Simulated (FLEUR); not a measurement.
# Anisotropy, exchange couplings, spiral energies and Dzyaloshinskii–Moriya interaction of 1 ML Fe on Os(0001), fcc site, 1 substrate layers with FLEUR, part 3 of 3

One state of 1 ML Fe on Os(0001), fcc site, 1 substrate layers is converged without symmetry. Force theorems then give its anisotropy, exchange couplings, spiral energies and Dzyaloshinskii–Moriya interaction.

FLEUR MaX-R8.1; LDA (VWN); all-electron FLAPW film, Dirac cores, scalar-relativistic bands.

So far, mean field temperature of kept pairs (K): step 7 (finite temperature) 524.

## 11. A faulty input

An input with a fault is tried, to see how the program answers.

inp.xml reads:

```
<?xml version="1.0" encoding="UTF-8" standalone="no"?>
<fleurInput fleurInputVersion="0.39">
   <comment>
      FeOs
   </comment>
   <calculationSetup>
      <cutoffs Kmax="4.32" Gmax="13.0" GmaxXC="13.0" numbands="0"/>
      <scfLoop itmax="50" minDistance="0.00002" maxIterBroyd="15" imix="Anderson" alpha="0.03" precondParam="0.0" spinf="2.0" sdNocoIR="T"/>
      <coreElectrons ctail="T" frcor="F" kcrel="0" coretail_lmax="0"/>
      <xcFunctional name="vwn" relativisticCorrections="F"/>
      <magnetism jspins="2"/>
      <soc l_soc="F" theta="0.0" phi="0.0" spav="F"/>
      <expertModes spex="0" secvar="F"/>
      <geometryOptimization l_f="F" forcealpha="1.0" forcemix="BFGS" epsdisp="0.00001" epsforce="0.00001"/>
      <ldaU l_linMix="F" mixParam="0.05" spinf="1.0"/>
   </calculationSetup>
   <cell>
      <bzIntegration valenceElectrons="30.0" mode="hist" fermiSmearingEnergy="0.14699729">
         <kPointListSelection listName="default-1"/>
         <xi:include xmlns:xi="http://www.w3.org/2001/XInclude" href="kpts.xml"> </xi:include>
      </bzIntegration>
      <xi:include xmlns:xi="http://www.w3.org/2001/XInclude" href="sym.xml"> </xi:include>
      <filmLattice scale="1.0" dVac="9.49" dTilda="11.99">
         <bravaisMatrixFilm>
            <row-1>    5.1667001356448914     0.0000000143052268</row-1>
            <row-2>   -2.5833500802096001     4.4744935640505812</row-2>
         </bravaisMatrixFilm>
         <vacuumEnergyParameters vacuum="1" spinUp="-.25" spinDown="-.25"/>
         <vacuumEnergyParameters vacuum="2" spinUp="-.25" spinDown="-.25"/>
      </filmLattice>
   </cell>
   <atomSpecies>
      <species name="Osmium (Os)" element="Os" atomicNumber="76">
         <mtSphere radius="2.36" gridPoints="781" logIncrement="0.017"/>
         <atomicCutoffs lmax="8" lnonsphr="6"/>
         <electronConfig flipSpins="F">
            <coreConfig>(1s1/2) (2s1/2) (2p1/2) (2p3/2) (3s1/2) (3p1/2) (3p3/2) (4s1/2) (3d3/2) (3d5/2) (4p1/2) (4p3/2) (5s1/2) (4d3/2) (4d5/2) (4f5/2) (4f7/2)</coreConfig>
            <valenceConfig>(5p1/2) (5p3/2) (6s1/2) (5d3/2) (5d5/2)</valenceConfig>
            <stateOccupation state="(5d3/2)" spinUp="1.200000" spinDown="1.200000"/>
            <stateOccupation state="(5d5/2)" spinUp="1.800000" spinDown="1.800000"/>
         </electronConfig>
         <energyParameters s="6" p="6" d="5" f="5"/>
         <lo type="SCLO" l="1" n="5" eDeriv="0"/>
      </species>
      <species name="Iron (Fe) 2.800" element="Fe" atomicNumber="26">
         <mtSphere radius="2.36" gridPoints="781" logIncrement="0.016"/>
         <atomicCutoffs lmax="8" lnonsphr="6"/>
         <electronConfig flipSpins="F">
            <coreConfig>(1s1/2) (2s1/2) (2p1/2) (2p3/2)</coreConfig>
            <valenceConfig>(3s1/2) (3p1/2) (3p3/2) (4s1/2) (3d3/2) (3d5/2)</valenceConfig>
            <stateOccupation state="(3d3/2)" spinUp="1.4" spinDown="1.0"/>
            <stateOccupation state="(3d5/2)" spinUp="3.0" spinDown="0.6"/>
         </electronConfig>
         <energyParameters s="4" p="4" d="3" f="4"/>
         <lo type="SCLO" l="0" n="3" eDeriv="0"/>
         <lo type="SCLO" l="1" n="3" eDeriv="0"/>
      </species>
   </atomSpecies>
   <atomGroups>
      <atomGroup species="Osmium (Os)">
         <filmPos label="                   1">.0000000000 .0000000000 -1.9841285849</filmPos>
         <force calculate="T" relaxXYZ="TTT"/>
      </atomGroup>
      <atomGroup species="Iron (Fe) 2.800">
         <filmPos label="                   2">-1.000/3.000 1.000/3.000 1.9841285849</filmPos>
         <force calculate="T" relaxXYZ="TTT"/>
      </atomGroup>
   </atomGroups>
   <output dos="F" band="F" slice="F">
      <bandDOS minEnergy="-.5*Htr" maxEnergy="0.5*Htr" sigma="0.015" storeEVData="T"/>
      <plotting iplot="0" polar="F">
         <plot TwoD="T" vec1="  1.0  0.0  0.0" vec2="  0.0  1.0  0.0" vec3="  0.0  0.0  1.0" zero="  0.0  0.0 -0.5" file="plot"/>
      </plotting>
      <moessbauerParams electricFieldGradient="F" isomerShift="F" coreHyperfine="F" valenceHyperfine="F"/>
   </output>
</fleurInput>
```

crystal.txt reads:

```
FeOs
&input film=T cartesian=F /
2.73409996739  0.00000000757  0.00000000000
-1.36704999025  2.36780002446  0.00000000000
0.00000000000  0.00000000000  1.00000000000
1.8897261246
1.0 1.0 1.0

2
76 0.00000000000  0.00000000000  -1.98412858494
26 0.66666666667  0.33333333333  1.98412858494 : 2.800

&kpt div1=14 div2=14 div3=1 gamma=T /
```

On the command line:

```console
OMP_NUM_THREADS=1 inpgen -f crystal.txt > inpgen.log  # inp.xml is then edited as shown
OMP_NUM_THREADS=1 mpirun -n 4 fleur_MPI > fleur.log
```

What it wrote:

```text
[banner, memory and clock lines left out]
Welcome to FLEUR        (www.flapw.de)
      MaX-Release 8.1          (www.max-centre.eu)

 ========== k-point set info ==========
 Selected k-point list: default-1
 k-point list type: mesh
 14 x 14 x 1
 Number of k points: 24

 [... set-up left out ...]
 Iteration:     1   Distance:      41.50913523 me/bohr^3
 Iteration:     2   Distance:      40.65409026 me/bohr^3
 Iteration:     3   Distance:      33.58932889 me/bohr^3
 Iteration:     4   Distance:      12.01712400 me/bohr^3
 Iteration:     5   Distance:      10.40267122 me/bohr^3
 Iteration:     6   Distance:       6.32807427 me/bohr^3
 Iteration:     7   Distance:       2.13687321 me/bohr^3
 Iteration:     8   Distance:       1.93178748 me/bohr^3
 Iteration:     9   Distance:       0.90792002 me/bohr^3
 Iteration:    10   Distance:       0.74536402 me/bohr^3
 Iteration:    11   Distance:       0.91252901 me/bohr^3
 Iteration:    12   Distance:       0.62567624 me/bohr^3
 Iteration:    13   Distance:       0.13266025 me/bohr^3
 Iteration:    14   Distance:       0.11689167 me/bohr^3
[... lines left out ...]
 Iteration:    21   Distance:       0.00160210 me/bohr^3
 Iteration:    22   Distance:       0.00079815 me/bohr^3
 Iteration:    23   Distance:       0.00036882 me/bohr^3
 Iteration:    24   Distance:       0.00015654 me/bohr^3
 Iteration:    25   Distance:       0.00015047 me/bohr^3
 Iteration:    26   Distance:       0.00005928 me/bohr^3
 Iteration:    27   Distance:       0.00000816 me/bohr^3

 ********************************************************************
 Run finished successfully
 Stop message:
   all done
 ********************************************************************

--- out.xml (last complete iteration) ---
<iteration numberForCurrentRun="   27" overallNumber="   27">
         [... left out ...]
         <bandgap value="0.0064424617" units="eV"/>
         <sumValenceSingleParticleEnergies value="-39.7940097927" units="Htr"/>
         <FermiEnergy value="-0.3323729617" units="Htr"/>
         [... left out ...]
         <magneticMomentsInMTSpheres units="muBohr">
            <globalMagMoment atomType="1" vec="0.00000   0.00000   0.00000"/>
            <globalMagMoment atomType="2" vec="0.00000   0.00000   0.00000"/>
         </magneticMomentsInMTSpheres>
         [... left out ...]
         <totalEnergy value="   -18541.8432732523" units="Htr">
            <sumOfEigenvalues value="   -11400.5373857684">
               <coreElectrons value="-11360.7433759757"/>
               <valenceElectrons value="-39.7940097927"/>
            </sumOfEigenvalues>
         [... left out ...]
            <freeEnergy value="-18544.4634876746"/>
            <extrapolationTo0K value="-18543.1533804634"/>
         </totalEnergy>
         <densityConvergence units="me/bohr^3">
            <chargeDensity spin="1" distance="0.0000040862"/>
            <chargeDensity spin="2" distance="0.0000048461"/>
            <overallChargeDensity distance="0.0000081570"/>
            <spinDensity distance="0.0000037186"/>
         </densityConvergence>
      </iteration>
```

It took 37 s on 4 MPI ranks of Intel Xeon Platinum 8488C (Sapphire Rapids), shared host; peak memory 0.33 GiB; 2.4 min of CPU time.

Convergence was reached, yet the input spoils the result.

The fault in the input: a smearing of electronvolts.

Side by side:

```
           quantity    this run   first run  difference
largest moment (μB)           0      2.4724       -2.47
 magnetization (μB)           0      2.2428       -2.24
   free energy (eV)  -504620.56  -504571.67       -48.9
```

The two runs differ clearly in the largest moment: 0 μB against 2.47 μB.

So wide a smearing fills both spins alike and melts the moments; a tenth of an eV or less is usual.

## 12. Summary of results

| Property | Result |
| --- | --- |
| reference state, unstable against spirals | ferromagnetic, with opposed induced moments |
| largest sphere moment | 2.47 μB |
| easy direction of those tried | the plane normal to z |
| energy along x less z, force theorem | -9.23 meV a primitive cell |
| J, nearest shell (E = −Σ J e·e, ordered pairs) | -15.5 meV |
| ordering temperature, mean field | 524 K |
| heat-capacity peak in Monte Carlo, interpolated | 256 K |
| lowest spiral on the path | (0.389, 0.222, 0), -130 meV a magnetic atom |
| largest chiral energy (length of the three axes' vector) | 16.8 meV a cell |
| chiral energy over \|q\| at the smallest q, (0.383, 0.221, 0) 1/Å | 38.0 meV Å a cell, for the axis (0.5, -0.87, 0) |

**Reading.** By the force theorem the moments prefer the plane normal to z, with no direction in it resolved; shape anisotropy is not in it, and in a film it favours the plane. The difference for the second direction goes from -7.9 meV (mesh 11×11×1, 78 states, 2 min of CPU time) to -9.2 meV (mesh 27×27×1, 78 states, 11 min), so it is not converged. It belongs to the typed state, which is not the lowest. A rotation at q = (0.333, 0.333, 0) lowers the energy, so by its own couplings the state is not the lowest. The couplings rotate rigid moments in a frozen potential; induced moments turn with the spiral and are folded in. Far couplings hang on the mesh, in metals near ones too. Monte Carlo puts the peak at 0.49 of the mean-field temperature; besides fluctuations, rival orders and the fit of the order to the finite box enter that ratio. On cooling the model does not settle into the pattern of the DFT state; its strongest order lies at q = (0.333, 0.333, 0). Isotropic couplings in two dimensions do not order above 0 K (Mermin–Wagner): the mean-field value is only a scale of the couplings, and the Monte Carlo peak marks a crossover of the finite box. A spiral at (0.389, 0.222, 0) lies 130 meV under the state at q = 0, with another point within 1 meV of it. The force theorem is less sure for large cones, and points off the k mesh carry noise, which the division by sin² enlarges for narrow cones. Rows at the zone's boundary need not be chiral and are not counted. At the smallest wavevector the energy changes sign with q, so one sense of rotation is favoured there. One point gives no true slope, and the favoured sense can change along the path. Signs follow the program's convention and were not checked against another code. At that wavevector the atoms with little moment give -14.73 meV of the -14.55 meV for the rotation axis y; single atoms give up to 14.73 meV, and the mesh was not tested. The state was typed, and no other order was converged beside it, so it need not be the ground state. With one substrate layer the cell is a free-standing, unrelaxed film and no surface; fcc and hcp sites are then the same.

[Logs and program files are shortened in this print: banners, set-up blocks, solver, clock and traceback lines can be left out without a mark of their own.]

[Logs are printed without paths, hosts, clocks, repeated set-up lines and the standing remarks that a program may print on its own settings, such as how far it seeks lower states.]

[Hosts, paths, dates, database ids (printed as entryN), source tags and the programs' standing remarks are cut or masked in the printed files.]

[Where a cell is said to come from a database of computed structures, the database is the Materials Project.]
